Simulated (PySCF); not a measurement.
Br₃Si, SMILES Br[Si](Br)Br, multiplicity 2.

The structure is a stationary point at PBE0-D3(BJ)/def2-SVP. The isomer is the one that the SMILES or the coordinates give; other isomers of the formula were not compared.

Method: PBE0-D3(BJ)/def2-SVP (PySCF).

Frequencies are harmonic and unscaled.

Modes within 1.5 cm⁻¹ of each other (mostly degenerate sets) share a row, with their intensities summed.

```json
[
 {"mode": "1–2", "ν (cm⁻¹)": "99", "IR (km/mol)": "0.7", "moving atoms (share of kinetic energy)": "Br 94 %"},
 {"mode": "3", "ν (cm⁻¹)": "158", "IR (km/mol)": "1.1", "moving atoms (share of kinetic energy)": "Br 77 %, Si 23 %"},
 {"mode": "4", "ν (cm⁻¹)": "347", "IR (km/mol)": "12.6", "moving atoms (share of kinetic energy)": "Si 66 %, Br 34 %"},
 {"mode": "5–6", "ν (cm⁻¹)": "477", "IR (km/mol)": "271.9", "moving atoms (share of kinetic energy)": "Si 81 %, Br 19 %"}
]
```
